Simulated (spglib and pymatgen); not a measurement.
Space group Pnma (No. 62); a = 7.392 Å, b = 7.011 Å, c = 9.138 Å, α = β = γ = 90.00°

```tsv
atom	site	symmetry	x	y	z
Ho	4c	.m.	0.0931	0.2500	0.4637
Te	4c	.m.	0.1833	0.2500	0.8692
Cl	4c	.m.	0.4315	0.2500	0.3131
O	4c	.m.	0.2421	0.2500	0.6698
O	8d	1	0.1445	0.5660	0.4354
```

Problem. Expand the sites to the full conventional cell.

Solution. 24 atoms, in fractional coordinates:

```tsv
atom	x	y	z
Ho	0.0931	0.2500	0.4637
Ho	0.4069	0.7500	0.9637
Ho	0.5931	0.2500	0.0363
Ho	0.9069	0.7500	0.5363
Te	0.1833	0.2500	0.8692
Te	0.3167	0.7500	0.3692
Te	0.6833	0.2500	0.6308
Te	0.8167	0.7500	0.1308
Cl	0.0685	0.7500	0.8131
Cl	0.4315	0.2500	0.3131
Cl	0.5685	0.7500	0.6869
Cl	0.9315	0.2500	0.1869
O	0.2421	0.2500	0.6698
O	0.2579	0.7500	0.1698
O	0.7421	0.2500	0.8302
O	0.7579	0.7500	0.3302
O	0.1445	0.5660	0.4354
O	0.1445	0.9340	0.4354
O	0.3555	0.0660	0.9354
O	0.3555	0.4340	0.9354
O	0.6445	0.5660	0.0646
O	0.6445	0.9340	0.0646
O	0.8555	0.0660	0.5646
O	0.8555	0.4340	0.5646
```

Structure: Materials Project mp-559805, relaxed with DFT. Worked out with spglib and pymatgen to 0.01 Å.
